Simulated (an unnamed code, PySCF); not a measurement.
Process, species as SMILES: FC(F)(F)Br → F atom + F[C](F)Br (the C-F bond at the site shown breaks; other sites are not compared here)
Each molecule is optimised on its own at B3LYP-D3(BJ)/def2-TZVP (unnamed code). Frequencies are from the unnamed code or PySCF.

Property: bond dissociation energy (enthalpy at 298 K, with B3LYP-D3(BJ) rigid-rotor harmonic-oscillator terms), in kcal/mol. Correlated levels leave the core frozen unless marked. UHF or UKS for open shells. No spin-orbit coupling. The frozen core is the preceding noble-gas configuration, with the filled d and f shells of earlier blocks. Non-relativistic. CBS marks a two-point X^-3 extrapolation of the correlation energy; Hartree-Fock from the larger set. [CCSD(T)-MP2]/basis is that difference in the basis named.

| level | program | bond dissociation energy (kcal/mol) |
|---|---|---|
| HF/aug-cc-pVQZ | unnamed code | 78.7 |
| PBE-D3(BJ)/def2-TZVPD | unnamed code + dftd3 | 122.1 |
| B3LYP-D3(BJ)/def2-TZVPD | unnamed code + dftd3 | 115.8 |
| BHLYP-D3(BJ)/def2-TZVPD | unnamed code + dftd3 | 109.8 |
| BHLYP/def2-TZVPD | unnamed code | 109.2 |
| r2SCAN0/def2-TZVPD | unnamed code | 113.3 |
| B2GP-PLYP/def2-TZVPD | unnamed code | 118.2 |
| MP2/cc-pVDZ | unnamed code | 119.6 |
| SCS-MP2/cc-pVDZ | unnamed code | 116.3 |
| RI-MP2/CBS(cc-pVTZ,cc-pVQZ)+[CCSD(T)-MP2]/cc-pVTZ | unnamed code | 122.9 |
